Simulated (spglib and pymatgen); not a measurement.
```
CELL_PARAMETERS angstrom
      4.38068     0.00000     0.00000
     -2.19034     3.79378     0.00000
      0.00000     0.00000     7.88517
ATOMIC_POSITIONS crystal
  Ce 0.00000 0.00000 0.50000
  Ce 0.00000 0.00000 0.00000
  As 0.66667 0.33333 0.25000
  As 0.33333 0.66667 0.75000
  Pd 0.33333 0.66667 0.25000
  Pd 0.66667 0.33333 0.75000
```

Question: Give the reciprocal lattice vectors (with 2π) and the volume of the Brillouin zone.

Answer: rows in 1/Å:
```
1.4343  0.8281  0.0000
0.0000  1.6562  0.0000
0.0000  0.0000  0.7968
```

Zone volume 1.893 Å⁻³.

Question: Reduce the Γ-centred 6×6×3 Monkhorst–Pack mesh by symmetry and time reversal: how many points are left?

Answer: 14 of 108.

Structure: Materials Project mp-8948, relaxed with DFT. Worked out with spglib and pymatgen to 0.01 Å.
